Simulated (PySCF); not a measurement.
Gas-phase reaction: 3 SnO₂ + 3 H₂O₂ ⇌ 3 Sn(OH)₂ + 2 O₃

Computed with PySCF and rigid-rotor harmonic-oscillator thermochemistry at 1 bar. † marks an energy on the PBE0/def2-TZVP geometry and frequencies; other levels use their own. MP2 and CCSD(T) freeze the core. All species are closed-shell singlets. B3LYP is the form with VWN-RPA correlation. Sn: scalar-relativistic def2 core potential, no spin-orbit coupling. SnO₂, Sn(OH)₂: computed as isolated molecules; such fragments, hydroxides, amides, oligomers or adducts are transient or little studied in the gas. MP2 isn't extrapolated to the basis-set limit. CCSD(T) isn't extrapolated to the basis-set limit. Strong static correlation: O₃. Warning, large T1 diagnostic: O₃, SnO₂ (CCSD(T)/def2-TZVPP†).

```tsv
level	ΔH°(298 K), kJ
B3LYP/def2-TZVP†	-561
CCSD(T)/def2-TZVPP†	___
MP2/def2-TZVPP†	-527
PBE0/def2-TZVP	___
ωB97M-V/def2-TZVP†	-593
```

**Question.** Some entries are withheld; supply them.

**Answer.** 
- CCSD(T)/def2-TZVPP†, ΔH°(298 K), kJ: -523
- PBE0/def2-TZVP, ΔH°(298 K), kJ: -576
